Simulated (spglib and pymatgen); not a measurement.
**BaSrTbSbO$_{6}$: a form to analyse**

```cif
data_Ba4O24Sb4Sr4Tb4
_chemical_formula_sum 'Ba4 Sr4 Tb4 Sb4 O24'
_space_group_name_H-M_alt 'F-43m'
_space_group_IT_number 216
_space_group_name_Hall 'F -4 2 3'
_cell_length_a 8.47929
_cell_length_b 8.47929
_cell_length_c 8.47929
_cell_angle_alpha 90.000
_cell_angle_beta 90.000
_cell_angle_gamma 90.000
loop_
_atom_site_label
_atom_site_type_symbol
_atom_site_symmetry_multiplicity
_atom_site_Wyckoff_symbol
_atom_site_fract_x
_atom_site_fract_y
_atom_site_fract_z
_atom_site_occupancy
Ba1 Ba 4 c 0.25000 0.25000 0.25000 1
Sr1 Sr 4 d 0.75000 0.75000 0.75000 1
Tb1 Tb 4 b 0.50000 0.50000 0.50000 1
Sb1 Sb 4 a 0.00000 0.00000 0.00000 1
O1 O 24 f 0.00000 0.00000 0.23658 1
```

Task: With the formal charges Ba +2, Sr +2, Tb +3, Sb +5, O -2, give the electrostatic site potentials and the Ewald energy per formula unit.

Result: Ewald energy -349.47 eV per BaSrTbSbO6 (-33718 kJ/mol). Potentials: Ba (4c) -18.26 V, Sr (4d) -18.26 V, Tb (4b) -32.95 V, Sb (4a) -51.63 V, O (24f) 22.41 V (zero of potential: the cell average). This is the point-charge term alone, without repulsion, polarisation or covalency.

Structure: Materials Project mp-1520471, relaxed with DFT. (spglib and pymatgen; tolerance 0.01 Å.)
